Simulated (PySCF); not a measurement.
Gas-phase reaction: GeH₃F + F₂ = GeH₂F₂ + HF

Computed with PySCF and rigid-rotor harmonic-oscillator thermochemistry at 1 bar. † marks an energy on the PBE0/def2-TZVP geometry and frequencies; other levels use their own. 6-31G* has spherical d functions here. All species are closed-shell singlets. Ge: all electrons, no relativistic terms. GeH₂F₂: computed as isolated molecules; such fragments, hydroxides, amides, oligomers or adducts are transient or little studied in the gas.

```tsv
level	ΔH°(298 K), kJ
BLYP/def2-TZVP†	-555
HF/6-31G*	-593
HF/def2-TZVP†	?
PBE/def2-SVP	-531
PBE/def2-TZVP†	?
PBE0/def2-SVP†	?
PBE0/def2-TZVP	-586
r2SCAN/def2-TZVP†	?
```

**Question.** Fill in the missing entries.

**Answer.** 
- HF/def2-TZVP†, ΔH°(298 K), kJ: -640
- PBE/def2-TZVP†, ΔH°(298 K), kJ: -558
- PBE0/def2-SVP†, ΔH°(298 K), kJ: -565
- r2SCAN/def2-TZVP†, ΔH°(298 K), kJ: -584
